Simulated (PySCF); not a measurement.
Gas-phase reaction: 2 (CH₃)₃SiH ⇌ 2 ethylsilane + C₂H₄

Energies from PySCF, thermal terms from the rigid-rotor harmonic-oscillator model, ideal gas at 1 bar. † marks an energy on the PBE0/def2-TZVP geometry and frequencies. MP2 and CCSD(T) freeze the core. All species are closed-shell singlets. MP2 isn't extrapolated to the basis-set limit. CCSD(T) isn't extrapolated to the basis-set limit.

CCSD(T)/def2-SVP† gives ΔH°(298 K) = 230 kJ.

Problem. What do M06-2X/def2-TZVP†, MP2/def2-SVP†, PBE0/def2-SVP† give?

Solution. M06-2X/def2-TZVP†: 287 kJ; MP2/def2-SVP†: 256 kJ; PBE0/def2-SVP†: 274 kJ. For scale, ΔH°(298 K) is 230 kJ at this level, 288 kJ at ωB97M-V/def2-TZVP†, and runs from 51 to 314 kJ over the 18 levels computed.
